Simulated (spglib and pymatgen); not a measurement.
## Lu7Te in Cmcm

Space group Cmcm (No. 63); a = 3.7466 Å, b = 12.2284 Å, c = 19.7466 Å, α = 90.00°, β = 90.00°, γ = 90.00°

```
atom  site  symmetry       x       y       z
----  ----  --------  ------  ------  ------
Lu      8f       m..  0.0000  0.0177  0.6083
Lu      8f       m..  0.0000  0.2460  0.1450
Lu      8f       m..  0.0000  0.6434  0.0119
Lu      4c       m2m  0.0000  0.5620  0.2500
Te      4c       m2m  0.0000  0.1479  0.7500
```

Question: Generate every atomic position in the conventional cell.

Answer: 32 atoms, in fractional coordinates:

```json
[
 {"atom": "Lu", "x": "0.0000", "y": "0.0177", "z": "0.6083"},
 {"atom": "Lu", "x": "0.0000", "y": "0.0177", "z": "0.8917"},
 {"atom": "Lu", "x": "0.0000", "y": "0.9823", "z": "0.1083"},
 {"atom": "Lu", "x": "0.0000", "y": "0.9823", "z": "0.3917"},
 {"atom": "Lu", "x": "0.5000", "y": "0.4823", "z": "0.1083"},
 {"atom": "Lu", "x": "0.5000", "y": "0.4823", "z": "0.3917"},
 {"atom": "Lu", "x": "0.5000", "y": "0.5177", "z": "0.6083"},
 {"atom": "Lu", "x": "0.5000", "y": "0.5177", "z": "0.8917"},
 {"atom": "Lu", "x": "0.0000", "y": "0.2460", "z": "0.1450"},
 {"atom": "Lu", "x": "0.0000", "y": "0.2460", "z": "0.3550"},
 {"atom": "Lu", "x": "0.0000", "y": "0.7540", "z": "0.6450"},
 {"atom": "Lu", "x": "0.0000", "y": "0.7540", "z": "0.8550"},
 {"atom": "Lu", "x": "0.5000", "y": "0.2540", "z": "0.6450"},
 {"atom": "Lu", "x": "0.5000", "y": "0.2540", "z": "0.8550"},
 {"atom": "Lu", "x": "0.5000", "y": "0.7460", "z": "0.1450"},
 {"atom": "Lu", "x": "0.5000", "y": "0.7460", "z": "0.3550"},
 {"atom": "Lu", "x": "0.0000", "y": "0.3566", "z": "0.5119"},
 {"atom": "Lu", "x": "0.0000", "y": "0.3566", "z": "0.9881"},
 {"atom": "Lu", "x": "0.0000", "y": "0.6434", "z": "0.0119"},
 {"atom": "Lu", "x": "0.0000", "y": "0.6434", "z": "0.4881"},
 {"atom": "Lu", "x": "0.5000", "y": "0.1434", "z": "0.0119"},
 {"atom": "Lu", "x": "0.5000", "y": "0.1434", "z": "0.4881"},
 {"atom": "Lu", "x": "0.5000", "y": "0.8566", "z": "0.5119"},
 {"atom": "Lu", "x": "0.5000", "y": "0.8566", "z": "0.9881"},
 {"atom": "Lu", "x": "0.0000", "y": "0.4380", "z": "0.7500"},
 {"atom": "Lu", "x": "0.0000", "y": "0.5620", "z": "0.2500"},
 {"atom": "Lu", "x": "0.5000", "y": "0.0620", "z": "0.2500"},
 {"atom": "Lu", "x": "0.5000", "y": "0.9380", "z": "0.7500"},
 {"atom": "Te", "x": "0.0000", "y": "0.1479", "z": "0.7500"},
 {"atom": "Te", "x": "0.0000", "y": "0.8521", "z": "0.2500"},
 {"atom": "Te", "x": "0.5000", "y": "0.3521", "z": "0.2500"},
 {"atom": "Te", "x": "0.5000", "y": "0.6479", "z": "0.7500"}
]
```

Coordinates from mp-542388 of the Materials Project (computed, not measured). (spglib and pymatgen; tolerance 0.01 Å.)
